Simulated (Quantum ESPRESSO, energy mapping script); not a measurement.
# Spin model of CrAuS2 from collinear orders

Aim: the exchange couplings of CrAuS2 from the energies of a few collinear orders, and the ordering temperature that they give.

Program: Quantum ESPRESSO 7.5. Level of theory: PBE with U = 3.15 eV on Cr d, ortho-atomic projectors; plane waves, U on orthogonalised atomic orbitals unless named otherwise, collinear spin, no spin–orbit coupling. Results are calculated unless marked as measured.

Most raw output is cut from this account.

### Step 1. The starting structure

Symmetry: R3m, No. 160, trigonal system. Conventional cell: a = 3.482 Å, b = 3.482 Å, c = 21.463 Å, α = 90.00°, β = 90.00°, γ = 120.00°. Cr has 6 S at 2.37 to 2.38 Å nearest. Nearest to S lie 1 Au at 2.31 Å and 3 Cr at 2.38 Å. Nearest to S lie 1 Au at 2.31 Å and 3 Cr at 2.37 Å. Nearest to Au lie 2 S at 2.31 Å. Farther neighbours and most contacts between anions are not listed.

Coordinates:

```cif
data_structure
_symmetry_space_group_name_H-M 'P 1'
_symmetry_Int_Tables_number 1
_cell_length_a 7.4315
_cell_length_b 7.4315
_cell_length_c 7.4315
_cell_angle_alpha 27.100
_cell_angle_beta 27.100
_cell_angle_gamma 27.100
_cell_volume 75.13
loop_
_atom_site_label
_atom_site_type_symbol
_atom_site_fract_x
_atom_site_fract_y
_atom_site_fract_z
_atom_site_occupancy
Cr1 Cr 0.33327 0.33327 0.33327 1
S2 S 0.94030 0.94030 0.94030 1
S3 S 0.72530 0.72530 0.72530 1
Au4 Au 0.83270 0.83270 0.83270 1
```

The U corrects the self-interaction that lets semilocal functionals spread d and f electrons too far. Its value here is typed, not computed. These runs use Quantum ESPRESSO.

### Step 2. Which atoms carry moments

One run in the crystal's own cell, under PBE with U = 2.8 eV on Cr d, ortho-atomic projectors, Quantum ESPRESSO with GBRV potentials, shows which elements keep a moment. Transition or f elements with 0.3 μB or more enter the spin model; moments induced on other atoms do not.

File pw.in:

```
&control
  calculation = 'scf'
  prefix = 'pw'
  outdir = './tmp/'
  pseudo_dir = './pseudo/'
  verbosity = 'low'
/
&system
  ibrav = 0
  nat = 4
  ntyp = 3
  ecutwfc = 45
  ecutrho = 360
  nbnd = 29
  occupations = 'smearing'
  smearing = 'fd'
  degauss = 0.00367493
  nspin = 2
  starting_magnetization(1) = 0.2143
/
&electrons
  conv_thr = 1.0e-08
  electron_maxstep = 120
  mixing_beta = 0.3
  mixing_mode = 'plain'
/
ATOMIC_SPECIES
  Cr 51.9961 Cr.upf
  S 32.0600 S.upf
  Au 196.9666 Au.upf
CELL_PARAMETERS angstrom
  1.74115000 1.00525342 7.15433333
  -1.74115000 1.00525342 7.15433333
  0.00000000 -2.01050684 7.15433333
ATOMIC_POSITIONS crystal
  Cr 0.33326667 0.33326667 0.33326667
  S 0.94030000 0.94030000 0.94030000
  S 0.72530000 0.72530000 0.72530000
  Au 0.83270000 0.83270000 0.83270000
K_POINTS automatic
  8 8 8 0 0 0
HUBBARD {ortho-atomic}
U Cr-3d 2.8
```

Launch:

```sh
> OMP_NUM_THREADS=1 mpirun -n 4 pw.x -nk 4 -in pw.in > pw.out
```

Elapsed: 3.1 min, on 4 MPI ranks of Arm Neoverse V2, shared host; peak memory 1.2 GiB.

Spin moment in the sphere by atom:

```tsv
atom	spin moment in the sphere (μB)
Cr1	2.83
S2	-0.09
S3	-0.09
Au4	-0.02
```

The run ends ferromagnetic; Cr carries the moments.

### Step 3. Order 1: parallel, cell A of 8 atoms

Each cell gets its own parallel run on the same mesh, so that most of the mesh error cancels in the differences.

The potential files are GBRV's for PBE; pw.x takes the functional from them.

File pw.in:

```
&control
  calculation = 'scf'
  prefix = 'pw'
  outdir = './tmp/'
  pseudo_dir = './pseudo/'
  verbosity = 'low'
/
&system
  ibrav = 0
  nat = 8
  ntyp = 3
  ecutwfc = 45
  ecutrho = 360
  nbnd = 53
  occupations = 'smearing'
  smearing = 'fd'
  degauss = 0.00367493
  nspin = 2
  starting_magnetization(1) = 0.2143
/
&electrons
  conv_thr = 2.0e-08
  electron_maxstep = 120
  mixing_beta = 0.3
  mixing_mode = 'plain'
/
ATOMIC_SPECIES
  Cr 51.9961 Cr.upf
  S 32.0600 S.upf
  Au 196.9666 Au.upf
CELL_PARAMETERS angstrom
  -3.48230000 0.00000000 0.00000000
  0.00000000 6.03152053 0.00000000
  1.74115000 -1.00525342 -7.15433333
ATOMIC_POSITIONS crystal
  Cr 0.50010000 0.83336667 0.00020000
  Cr 0.00010000 0.33336667 0.00020000
  S 0.58955000 0.52985000 0.17910000
  S 0.08955000 0.02985000 0.17910000
  S 0.91205000 0.63735000 0.82410000
  S 0.41205000 0.13735000 0.82410000
  Au 0.75095000 0.58365000 0.50190000
  Au 0.25095000 0.08365000 0.50190000
K_POINTS automatic
  7 4 7 0 0 0
HUBBARD {ortho-atomic}
U Cr-3d 3.15
```

It took 4.9 min on 4 MPI ranks; peak memory 1.5 GiB.

Spin moment in the sphere by atom:

```tsv
atom	spin moment in the sphere (μB)
Cr1	2.85
Cr2	2.85
S3	-0.10
S4	-0.10
S5	-0.10
S6	-0.10
Au7	-0.02
Au8	-0.02
```

The run ends ferromagnetic.

### Step 4. Run 2 (compensated +−; cell A, 8 atoms)

This order reverses 4 of the 6 neighbours at 3.48 Å, 4 of the 6 neighbours at 6.03 Å and 0 of the 6 neighbours at 6.96 Å, counted for an average magnetic atom.

pw.in: that of step 3 with these lines changed.

```diff
@@ -10,6 +10,6 @@
   nat = 8
-  ntyp = 3
+  ntyp = 4
   ecutwfc = 45
   ecutrho = 360
-  nbnd = 53
+  nbnd = 50
   occupations = 'smearing'
@@ -19,2 +19,3 @@
   starting_magnetization(1) = 0.2143
+  starting_magnetization(2) = -0.2143
 /
@@ -27,3 +28,4 @@
 ATOMIC_SPECIES
-  Cr 51.9961 Cr.upf
+  Cr1 51.9961 Cr.upf
+  Cr2 51.9961 Cr.upf
   S 32.0600 S.upf
@@ -35,4 +37,4 @@
 ATOMIC_POSITIONS crystal
-  Cr 0.50010000 0.83336667 0.00020000
-  Cr 0.00010000 0.33336667 0.00020000
+  Cr1 0.50010000 0.83336667 0.00020000
+  Cr2 0.00010000 0.33336667 0.00020000
   S 0.58955000 0.52985000 0.17910000
@@ -46,2 +48,3 @@
 HUBBARD {ortho-atomic}
-U Cr-3d 3.15
+U Cr1-3d 3.15
+U Cr2-3d 3.15
```

Run time: 4.8 min. Hardware: 4 MPI ranks; peak memory 1.8 GiB; 19 min of CPU time.

Spin moment in the sphere by atom:

```tsv
atom	spin moment in the sphere (μB)
Cr1	2.80
Cr2	-2.80
S3	0.03
S4	-0.03
S5	-0.03
S6	0.03
Au7	0.00
Au8	0.00
```

The run ends antiferromagnetic, 22.97 meV a magnetic atom above the parallel order of its cell.

### Step 5. Order 3: parallel, cell B of 12 atoms

The parallel order again, as the reference for this cell.

File pw.in:

```
&control
  calculation = 'scf'
  prefix = 'pw'
  outdir = './tmp/'
  pseudo_dir = './pseudo/'
  verbosity = 'low'
/
&system
  ibrav = 0
  nat = 12
  ntyp = 3
  ecutwfc = 45
  ecutrho = 360
  nbnd = 78
  occupations = 'smearing'
  smearing = 'fd'
  degauss = 0.00367493
  nspin = 2
  starting_magnetization(1) = 0.2143
/
&electrons
  conv_thr = 3.0e-08
  electron_maxstep = 120
  mixing_beta = 0.3
  mixing_mode = 'plain'
/
ATOMIC_SPECIES
  Cr 51.9961 Cr.upf
  S 32.0600 S.upf
  Au 196.9666 Au.upf
CELL_PARAMETERS angstrom
  1.74115000 -3.01576026 0.00000000
  -1.74115000 -1.00525342 -7.15433333
  6.96460000 6.03152053 0.00000000
ATOMIC_POSITIONS crystal
  Cr 0.88891111 0.00020000 0.77782222
  Cr 0.55557778 0.00020000 0.11115556
  Cr 0.22224444 0.00020000 0.44448889
  S 0.68656667 0.17910000 0.37313333
  S 0.35323333 0.17910000 0.70646667
  S 0.01990000 0.17910000 0.03980000
  S 0.75823333 0.82410000 0.51646667
  S 0.42490000 0.82410000 0.84980000
  S 0.09156667 0.82410000 0.18313333
  Au 0.72243333 0.50190000 0.44486667
  Au 0.38910000 0.50190000 0.77820000
  Au 0.05576667 0.50190000 0.11153333
K_POINTS automatic
  7 4 7 0 0 0
HUBBARD {ortho-atomic}
U Cr-3d 3.15
```

It took 14 min on 4 MPI ranks; peak memory 3 GiB.

The run ends ferromagnetic. For each magnetic atom its energy differs from the parallel run of the first cell by -0.08 meV, an error that one common reference would have brought in.

### Step 6. Uncompensated ++− start in cell B (12 atoms)

This order reverses 2.67 of the 6 neighbours at 3.48 Å, 4 of the 6 neighbours at 6.03 Å and 2.67 of the 6 neighbours at 6.96 Å, counted for an average magnetic atom.

pw.in: that of step 5 with these lines changed.

```diff
@@ -10,6 +10,6 @@
   nat = 12
-  ntyp = 3
+  ntyp = 4
   ecutwfc = 45
   ecutrho = 360
-  nbnd = 78
+  nbnd = 75
   occupations = 'smearing'
@@ -19,2 +19,3 @@
   starting_magnetization(1) = 0.2143
+  starting_magnetization(2) = -0.2143
 /
@@ -27,3 +28,4 @@
 ATOMIC_SPECIES
-  Cr 51.9961 Cr.upf
+  Cr1 51.9961 Cr.upf
+  Cr2 51.9961 Cr.upf
   S 32.0600 S.upf
@@ -35,5 +37,5 @@
 ATOMIC_POSITIONS crystal
-  Cr 0.88891111 0.00020000 0.77782222
-  Cr 0.55557778 0.00020000 0.11115556
-  Cr 0.22224444 0.00020000 0.44448889
+  Cr1 0.88891111 0.00020000 0.77782222
+  Cr1 0.55557778 0.00020000 0.11115556
+  Cr2 0.22224444 0.00020000 0.44448889
   S 0.68656667 0.17910000 0.37313333
@@ -50,2 +52,3 @@
 HUBBARD {ortho-atomic}
-U Cr-3d 3.15
+U Cr1-3d 3.15
+U Cr2-3d 3.15
```

Wall time 13 min (4 MPI ranks); peak memory 3 GiB; 52 min of CPU time.

The run ends ferrimagnetic, 10.80 meV a magnetic atom above the parallel order of its cell.

### Step 7. Order 5: parallel, cell C of 12 atoms

A new cell needs its own zero of energy.

This run holds the same structure in another cell (a 3.482 → 6.032 Å, b 7.431 → 6.032 Å, c 9.213 → 7.431 Å, α 105.4 → 82.2°, β 100.9 → 74.3°, γ 90.0 → 60.0°).

File pw.in:

```
&control
  calculation = 'scf'
  prefix = 'pw'
  outdir = './tmp/'
  pseudo_dir = './pseudo/'
  verbosity = 'low'
/
&system
  ibrav = 0
  nat = 12
  ntyp = 3
  ecutwfc = 45
  ecutrho = 360
  nbnd = 78
  occupations = 'smearing'
  smearing = 'fd'
  degauss = 0.00367493
  nspin = 2
  starting_magnetization(1) = 0.2143
/
&electrons
  conv_thr = 3.0e-08
  electron_maxstep = 120
  mixing_beta = 0.3
  mixing_mode = 'plain'
/
ATOMIC_SPECIES
  Cr 51.9961 Cr.upf
  S 32.0600 S.upf
  Au 196.9666 Au.upf
CELL_PARAMETERS angstrom
  -5.22345000 -3.01576026 0.00000000
  -5.22345000 3.01576026 0.00000000
  -1.74115000 -1.00525342 -7.15433333
ATOMIC_POSITIONS crystal
  Cr 0.99993333 0.66666667 0.00020000
  Cr 0.66660000 0.33333333 0.00020000
  Cr 0.33326667 0.00000000 0.00020000
  S 0.60696667 0.66666667 0.17910000
  S 0.27363333 0.33333333 0.17910000
  S 0.94030000 0.00000000 0.17910000
  S 0.39196667 0.66666667 0.82410000
  S 0.05863333 0.33333333 0.82410000
  S 0.72530000 0.00000000 0.82410000
  Au 0.49936667 0.66666667 0.50190000
  Au 0.16603333 0.33333333 0.50190000
  Au 0.83270000 0.00000000 0.50190000
K_POINTS automatic
  5 5 4 0 0 0
HUBBARD {ortho-atomic}
U Cr-3d 3.15
```

Run time: 8.5 min. Hardware: 4 MPI ranks; peak memory 2.5 GiB.

The run ends ferromagnetic. For each magnetic atom its energy differs from the parallel run of the first cell by -0.19 meV, an error that one common reference would have brought in.

### Step 8. Order 6: uncompensated ++−, cell C of 12 atoms

This order reverses 4 of the 6 neighbours at 3.48 Å, 0 of the 6 neighbours at 6.03 Å and 4 of the 6 neighbours at 6.96 Å, counted for an average magnetic atom.

pw.in: that of step 7 with these lines changed.

```diff
@@ -10,6 +10,6 @@
   nat = 12
-  ntyp = 3
+  ntyp = 4
   ecutwfc = 45
   ecutrho = 360
-  nbnd = 78
+  nbnd = 75
   occupations = 'smearing'
@@ -19,2 +19,3 @@
   starting_magnetization(1) = 0.2143
+  starting_magnetization(2) = -0.2143
 /
@@ -27,3 +28,4 @@
 ATOMIC_SPECIES
-  Cr 51.9961 Cr.upf
+  Cr1 51.9961 Cr.upf
+  Cr2 51.9961 Cr.upf
   S 32.0600 S.upf
@@ -35,5 +37,5 @@
 ATOMIC_POSITIONS crystal
-  Cr 0.99993333 0.66666667 0.00020000
-  Cr 0.66660000 0.33333333 0.00020000
-  Cr 0.33326667 0.00000000 0.00020000
+  Cr1 0.99993333 0.66666667 0.00020000
+  Cr1 0.66660000 0.33333333 0.00020000
+  Cr2 0.33326667 0.00000000 0.00020000
   S 0.60696667 0.66666667 0.17910000
@@ -50,2 +52,3 @@
 HUBBARD {ortho-atomic}
-U Cr-3d 3.15
+U Cr1-3d 3.15
+U Cr2-3d 3.15
```

Elapsed: 8.3 min, on 4 MPI ranks; peak memory 2.5 GiB.

The run ends ferrimagnetic, 15.05 meV a magnetic atom above the parallel order of its cell.

### Step 9. Parallel start in cell D (8 atoms)

File pw.in:

```
&control
  calculation = 'scf'
  prefix = 'pw'
  outdir = './tmp/'
  pseudo_dir = './pseudo/'
  verbosity = 'low'
/
&system
  ibrav = 0
  nat = 8
  ntyp = 3
  ecutwfc = 45
  ecutrho = 360
  nbnd = 53
  occupations = 'smearing'
  smearing = 'fd'
  degauss = 0.00367493
  nspin = 2
  starting_magnetization(1) = 0.2143
/
&electrons
  conv_thr = 2.0e-08
  electron_maxstep = 120
  mixing_beta = 0.3
  mixing_mode = 'plain'
/
ATOMIC_SPECIES
  Cr 51.9961 Cr.upf
  S 32.0600 S.upf
  Au 196.9666 Au.upf
CELL_PARAMETERS angstrom
  -1.74115000 3.01576026 0.00000000
  -5.22345000 -3.01576026 0.00000000
  1.74115000 1.00525342 7.15433333
ATOMIC_POSITIONS crystal
  Cr 0.50000000 0.83326667 0.99980000
  Cr 0.00000000 0.33326667 0.99980000
  S 0.50000000 0.44030000 0.82090000
  S 0.00000000 0.94030000 0.82090000
  S 0.50000000 0.22530000 0.17590000
  S 0.00000000 0.72530000 0.17590000
  Au 0.50000000 0.33270000 0.49810000
  Au 0.00000000 0.83270000 0.49810000
K_POINTS automatic
  7 4 4 0 0 0
HUBBARD {ortho-atomic}
U Cr-3d 3.15
```

It took 3.4 min on 4 MPI ranks; peak memory 1.6 GiB.

The run ends ferromagnetic. For each magnetic atom its energy differs from the parallel run of the first cell by -0.03 meV, an error that one common reference would have brought in.

### Step 10. Compensated +− start in cell D (8 atoms)

pw.in: that of step 9 with these lines changed.

```diff
@@ -10,6 +10,6 @@
   nat = 8
-  ntyp = 3
+  ntyp = 4
   ecutwfc = 45
   ecutrho = 360
-  nbnd = 53
+  nbnd = 50
   occupations = 'smearing'
@@ -19,2 +19,3 @@
   starting_magnetization(1) = 0.2143
+  starting_magnetization(2) = -0.2143
 /
@@ -27,3 +28,4 @@
 ATOMIC_SPECIES
-  Cr 51.9961 Cr.upf
+  Cr1 51.9961 Cr.upf
+  Cr2 51.9961 Cr.upf
   S 32.0600 S.upf
@@ -35,4 +37,4 @@
 ATOMIC_POSITIONS crystal
-  Cr 0.50000000 0.83326667 0.99980000
-  Cr 0.00000000 0.33326667 0.99980000
+  Cr1 0.50000000 0.83326667 0.99980000
+  Cr2 0.00000000 0.33326667 0.99980000
   S 0.50000000 0.44030000 0.82090000
@@ -46,2 +48,3 @@
 HUBBARD {ortho-atomic}
-U Cr-3d 3.15
+U Cr1-3d 3.15
+U Cr2-3d 3.15
```

It took 3.3 min on 4 MPI ranks; peak memory 1.6 GiB.

The run ends antiferromagnetic, 22.97 meV a magnetic atom above the parallel order of its cell.

### Step 11. The fit

Each energy difference is a sum of couplings weighted by the pairs that the order reverses. A few near shells are fitted to the differences by least squares. Energies are those extrapolated to zero occupation width, not the free energies F.

The orders that converged (zero: parallel moments in the same cell):

```tsv
order	atoms	energy (meV a magnetic atom)	moments (μB)	moments kept as typed	opposed neighbours at 3.48, 6.03, 6.96 Å
parallel in cell A	8	0.00	2.85	yes	0, 0, 0
compensated +− in cell A	8	22.97	2.80	yes	4, 4, 0
parallel in cell B	12	0.00	2.85	yes	0, 0, 0
uncompensated ++− in cell B	12	10.80	2.81 to 2.83	yes	2.67, 4, 2.67
parallel in cell C	12	0.00	2.85	yes	0, 0, 0
uncompensated ++− in cell C	12	15.05	2.79 to 2.82	yes	4, 0, 4
parallel in cell D	8	0.00	2.85	yes	0, 0, 0
compensated +− in cell D	8	22.97	2.80	yes	4, 4, 0
```

Couplings from the energies, with E = −Σ J e·e over ordered pairs:

```tsv
pair	distance (Å)	neighbours	J (meV)
Cr–Cr	3.48	6	2.77
Cr–Cr	6.03	6	0.0967
Cr–Cr	6.96	6	-0.893
```

These orders cannot tell some unfitted shells from fitted ones: the value at 3.48 Å holds J(3.48) + 2 J(9.21); other unfitted shells add to the values wholly or in part.

Adding the shell at 7.43 Å gives 2.8, 0.097, -0.89 and -2.2e-4 meV and a mean-field temperature of 93.0 K, an exact solve that tests nothing.

Limits of this fit: couplings between layers, chains or clusters are absent from the fit or under 2 % of the largest, so temperatures below mark short-range order.

In mean field these couplings order at 93.0 K, and give a Curie–Weiss temperature of 91.8 K.

### Step 12. Monte Carlo

Mean field ignores fluctuations and overstates the ordering temperature, so the model is also sampled. The heat capacity peaks where order sets in.

Classical unit spins with these couplings on 10×10×10 copies of a cell that holds the lowest order (1000 spins), heat-bath sweeps, cooled from random directions, 904 sweeps to settle and 2712 measured at each temperature, averaged over 4 runs.

```tsv
T (K)	heat capacity (k_B a spin)
11.2	1.06
19.1	1.04
31.0	1.14
34.9	1.14
38.9	1.15
46.8	1.07
58.7	0.87
66.6	0.82
74.5	0.68
82.5	0.66
94.3	0.50
102	0.46
```

The smoothed heat capacity has a broad peak at 35.5 K. Uncoupled layers or chains point independently, so no order parameter of the whole is shown.

### Step 13. What came out

```yaml
lowest_order_tried: parallel
largest_fitted_value_a_combination_of_shells_cr_cr_at_3p48_a: 2.77 meV
ordering_temperature_mean_field: 93.0 K
heat_capacity_peak_monte_carlo: 35.5 K
```

In words: Of the orders tried, CrAuS2 prefers parallel moments under PBE+U (3.15 eV), QE, GBRV. How the layers stack magnetically is not fixed by these couplings. The model's best pattern is not among the orders that were run. The largest fitted value is 2.8 meV, at 3.48 Å. It is a combination of shells that these orders cannot split, so neither its size nor its sign can be laid on that pair alone. The orders also reverse pairs at 7.43 Å, which are not fitted, so the fitted values hold their part too. With 4 differences for 3 couplings the fit misses by 4.1e-4 meV at most, a small part of the spread. In the fitted orders moments change by up to 2.1 % against the parallel run of the same cell, so their size stays put. The fitted couplings above 2 % of the largest link the moments within layers only, where isotropic couplings give no order above 0 K. The peak at 35.5 K marks where short-range order sets in on this finite lattice; real ordering needs anisotropy or weaker couplings in the other directions.

[Logs and program files are shortened in this print: banners, set-up blocks, solver, clock and traceback lines can be left out without a mark of their own.]

[Logs are printed without paths, hosts, clocks, repeated set-up lines and the standing remarks that a program may print on its own settings, such as how far it seeks lower states.]

[Hosts, paths, dates, database ids (printed as entryN), source tags and the programs' standing remarks are cut or masked in the printed files.]

[Where a cell is said to come from a database of computed structures, the database is the Materials Project.]
